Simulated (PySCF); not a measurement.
Gas-phase reaction: 2 NH2 + HSiNH2 ⇌ SiH2(NH2)2 + NH

Method: PySCF energies (xtb for GFN2) plus ideal-gas RRHO corrections (1 bar). † marks an energy on the PBE0/def2-TZVP geometry and frequencies; other levels use their own. CCSD(T) freezes the core. 6-31G* has spherical d functions here. Open shells (unrestricted): NH2 (multiplicity 2), NH (multiplicity 3); the rest are closed-shell singlets. GFN2 has no spin-polarisation term. B3LYP is the form with VWN-RPA correlation. No R ln 2 is added for the mirror-image form of SiH2(NH2)2. HSiNH2, SiH2(NH2)2: computed as isolated molecules; such fragments, hydroxides, amides, oligomers or adducts are transient or little studied in the gas. CCSD(T) isn't extrapolated to the basis-set limit; its ΔH°(298 K) is -254.6 kJ in def2-SVP and -271.7 kJ in def2-TZVPP. The harmonic model lacks anharmonicity and excited electronic states, which grow with temperature; levels with a mode under 35 cm⁻¹ are left out. Internal rotation in HSiNH2, SiH2(NH2)2 is treated as a harmonic vibration of one conformer, which makes the entropy rough.

ΔH° and ΔS° at 298 K: B3LYP/def2-TZVP† -249 kJ, -164 J/K; CCSD(T)/def2-SVP† -255 kJ, -164 J/K; GFN2-xTB -287 kJ, -168 J/K; HF/6-31G* -274 kJ, -166 J/K.

Task: With the heat capacities included, give log10 K (1 bar) at 1000, 1400, 1600, 1800, 2000 K from B3LYP/def2-TZVP†, CCSD(T)/def2-SVP†, GFN2-xTB, HF/6-31G*.

Result: 
| T (K) | B3LYP/def2-TZVP† | CCSD(T)/def2-SVP† | GFN2-xTB | HF/6-31G* |
|---|---|---|---|---|
| 1000 | 4.8 | 5.0 | 6.4 | 5.9 |
| 1400 | 1.3 | 1.5 | 2.3 | 2.0 |
| 1600 | 0.2 | 0.4 | 1.1 | 0.8 |
| 1800 | -0.6 | -0.5 | 0.1 | -0.1 |
| 2000 | -1.2 | -1.1 | -0.6 | -0.8 |
